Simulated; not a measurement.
Space group Cmcm (No. 63); a = 3.017 Å, b = 9.290 Å, c = 3.845 Å, α = β = γ = 90.00°

```
atom  site  symmetry       x       y       z
----  ----  --------  ------  ------  ------
Ge      4c       m2m  0.0000  0.6443  0.2500
Ni      4c       m2m  0.0000  0.0871  0.7500
```

### Question
List all atoms of the conventional cell.

### Answer
8 atoms, in fractional coordinates:

```json
[
 {"atom": "Ge", "x": "0.0000", "y": "0.3557", "z": "0.7500"},
 {"atom": "Ge", "x": "0.0000", "y": "0.6443", "z": "0.2500"},
 {"atom": "Ge", "x": "0.5000", "y": "0.1443", "z": "0.2500"},
 {"atom": "Ge", "x": "0.5000", "y": "0.8557", "z": "0.7500"},
 {"atom": "Ni", "x": "0.0000", "y": "0.0871", "z": "0.7500"},
 {"atom": "Ni", "x": "0.0000", "y": "0.9129", "z": "0.2500"},
 {"atom": "Ni", "x": "0.5000", "y": "0.4129", "z": "0.2500"},
 {"atom": "Ni", "x": "0.5000", "y": "0.5871", "z": "0.7500"}
]
```

Relaxed structure: PBE, not spin-polarised, no dispersion term. This is a model phase: the elements were set into a structure type, and it need not exist. By spglib and pymatgen, symprec 0.01 Å.
